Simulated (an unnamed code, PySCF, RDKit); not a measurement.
Two conformers of C2H6O2 (SMILES OCCO), B3LYP-D3(BJ)/def2-TZVP minima.
Conformer 1 (charge 0, multiplicity 1):
```xyz
10

O      1.65905    -0.49236     0.13171
C      0.73680     0.58395     0.12954
C     -0.62450     0.15342    -0.36992
O     -1.09793    -0.84706     0.53514
H      1.23233    -1.21991     0.60124
H      0.63181     1.01285     1.13448
H      1.14492     1.35295    -0.52819
H     -0.53112    -0.25412    -1.38229
H     -1.30399     1.01415    -0.39405
H     -1.84736    -1.30386     0.14235
```
Conformer 2 (charge 0, multiplicity 1):
```xyz
10

O      1.810    -0.287     0.244
C      0.614     0.451     0.028
C     -0.614    -0.451    -0.028
O     -1.810     0.287    -0.244
H      1.993    -0.815    -0.541
H      0.532     1.138     0.874
H      0.666     1.055    -0.885
H     -0.666    -1.055     0.885
H     -0.531    -1.138    -0.874
H     -1.993     0.815     0.540
```

No zero-point or thermal terms.

Rows in 6-311+G** carry no dispersion term and start afresh at each structure.

Programs: unnamed code (Gaussian orbitals); PySCF for 6-311+G** rows, the dispersion terms; RDKit for the force fields. Values without a source in brackets are computed.

**Question.** What electronic energy of conformer 2 less that of conformer 1 does MMFF94 give?

**Answer.** 3.8 kcal/mol

The unnamed code is a quantum-chemistry and plane-wave program.
